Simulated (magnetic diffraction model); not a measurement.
# MgNi4S5: what an assumed order does to the neutron pattern

Space group C2/m (no. 12), a = 12.3630 Å, b = 3.7510 Å, c = 9.1250 Å, β = 118.94°.

| site | atom | x | y | z |
| --- | --- | --- | --- | --- |
| 4i | Ni | 0.8971 | 1/2 | 0.5949 |
| 4i | Ni | 0.8052 | 0 | 0.2043 |
| 4i | S | 0.9010 | 1/2 | 0.0934 |
| 4i | S | 0.2995 | 1/2 | 0.6996 |
| 2c | S | 0 | 0 | 1/2 |
| 2a | Mg | 0 | 0 | 0 |

This is a made-up structure (elements placed in a structure type, unrelaxed), so the numbers test the method and describe no known phase.

Only Ni is taken to order (form factors of Ni2+); orders and moment sizes are assumed, and not adapted to the symmetry. Radiation: neutrons of λ = 2.36 Å, 3° to 55°; isotropic B of 0.85 Å² (Ni), 0.74 Å² (S) and 0.72 Å² (Mg). Simulated constant-wavelength pattern: nuclear and magnetic terms add, the magnetic one as |2.695 fm × Σ f S⊥ exp(2πi Q·r) exp(−B s²)|², summed over all Q at one angle with the factor 1/(sin²θ cos θ). For collinear order S is the moment m, which repeats by lattice and centring translations R with the sign exp(−2πi k·R). Free-ion form factors, Sears's scattering lengths of 1992, no absorption; a label names one of the reflections at its angle. The strongest nuclear line in the range is 100, and lines under 0.2 are left out.

Assume the order k = (0 0 0), collinear moments along [101], 1.66 μB on Ni; signs + at (0.8971, 1/2, 0.5949), − at (0.8052, 0, 0.2043), + at (0.1948, 0, 0.7957), + at (0.1029, 1/2, 0.4051).

Q: Where does magnetic intensity appear, and how strong is it?

| 2θ (°) | index | nuclear | magnetic |
| --- | --- | --- | --- |
| 17.00 | (0 0 1) | 3.9 | 7.1 |
| 22.55 | (2 0 -1) | 1.7 | 1.4 |
| 25.20 | (2 0 0) | 1.2 | 0.1 |
| 31.25 | (2 0 -2) | 0.7 | 3.6 |
| 34.38 | (0 0 2) | 0.4 | 0.4 |
| 38.90 | (1 1 0) | 0.8 | 3.8 |
| 40.02 | (1 1 -1) | 1.1 | 1.2 |
| 45.30 | (1 1 1) | 37.3 | 1.3 |
| 45.54 | (4 0 -1) | 18.4 | 0.3 |
| 45.66 | (2 0 -3) | 18.5 | 0.8 |
| 46.03 | (4 0 -2) | 0.2 | 1.0 |
| 48.24 | (1 1 -2) | 1.2 | 0.7 |
| 50.37 | (3 1 -1) | 1.4 | 1.7 |
| 51.73 | (4 0 0) | 0.9 | 0.1 |
| 52.63 | (0 0 3) | 0.3 | 0.1 |
| 52.74 | (2 0 2) | 50.2 | 0.1 |
| 53.08 | (4 0 -3) | 0.3 | 0.3 |
| 53.10 | (3 1 -2) | 100.0 | 1.2 |
| 53.99 | (3 1 0) | 0.7 | 0.2 |

The strongest magnetic line in the range is (0 0 1) at 17.00° (7.1). On top of the Lorentz factor, which all lines share, magnetic lines fade with angle because f falls: for Ni2+ it is 0.92, 0.73, 0.52 and 0.21 at sin θ/λ = 0.1, 0.2, 0.3 and 0.5 Å⁻¹, while nuclear lengths stay constant. The net moment is 3.32 μB a primitive cell.
